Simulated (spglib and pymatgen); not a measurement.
```cif
data_Cs12O12Tm4
_chemical_formula_sum 'Cs12 Tm4 O12'
_space_group_name_H-M_alt 'P21/c'
_space_group_IT_number 14
_space_group_name_Hall '-P 2ybc'
_cell_length_a 8.17679
_cell_length_b 7.50596
_cell_length_c 12.06166
_cell_angle_alpha 90.000
_cell_angle_beta 95.355
_cell_angle_gamma 90.000
loop_
_space_group_symop_operation_xyz
  'x, y, z'
  '-x, -y, -z'
  '-x, y+1/2, -z+1/2'
  'x, -y+1/2, z+1/2'
loop_
_atom_site_label
_atom_site_type_symbol
_atom_site_symmetry_multiplicity
_atom_site_Wyckoff_symbol
_atom_site_fract_x
_atom_site_fract_y
_atom_site_fract_z
_atom_site_occupancy
Cs1 Cs 4 e 0.35156 0.16109 0.42337 1
Cs2 Cs 4 e 0.05784 0.37844 0.15596 1
Cs3 Cs 4 e 0.62124 0.18120 0.19051 1
Tm1 Tm 4 e 0.15469 0.91353 0.06828 1
O1 O 4 e 0.24523 0.65765 0.04722 1
O2 O 4 e 0.10386 0.44635 0.41370 1
O3 O 4 e 0.29373 0.05322 0.19115 1
```

How many optical modes are there at Γ, of which symmetry, and which show in IR and Raman spectra?

Point group 2/m, 28 atoms in the primitive cell, 84 modes. Γ = 21Ag + 21Bg + 21Au + 21Bu. Acoustic: Au + 2Bu. IR active: 20Au + 19Bu. Raman active: 21Ag + 21Bg. Silent: none. (Labels as in phonopy's character tables, standard setting.)

The structure is the DFT-relaxed one (GGA, GGA+U or r2SCAN) of Materials Project entry mp-756459. (spglib and pymatgen; tolerance 0.01 Å.)
